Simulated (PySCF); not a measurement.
Gas-phase reaction: SiHF3 ⇌ SiHF + F2

Energies from PySCF, thermal terms from the rigid-rotor harmonic-oscillator model, ideal gas at 1 bar. † marks an energy on the PBE0/def2-TZVP geometry and frequencies. MP2 and CCSD(T) freeze the core. All species are closed-shell singlets. SiHF: computed as isolated molecules; such fragments, hydroxides, amides, oligomers or adducts are transient or little studied in the gas. MP2 isn't extrapolated to the basis-set limit. CCSD(T) isn't extrapolated to the basis-set limit.

CCSD(T)/def2-TZVPP† gives ΔH°(298 K) = 1033 kJ.

### Question
What do M06-2X/def2-TZVP†, LDA/def2-TZVP†, MP2/def2-SVP† give?

### Answer
M06-2X/def2-TZVP†: 1062 kJ; LDA/def2-TZVP†: 1037 kJ; MP2/def2-SVP†: 1029 kJ. For scale, ΔH°(298 K) is 1033 kJ at this level, 1025 kJ at ωB97M-V/def2-TZVP†, and runs from 876 to 1095 kJ over the 20 levels computed.
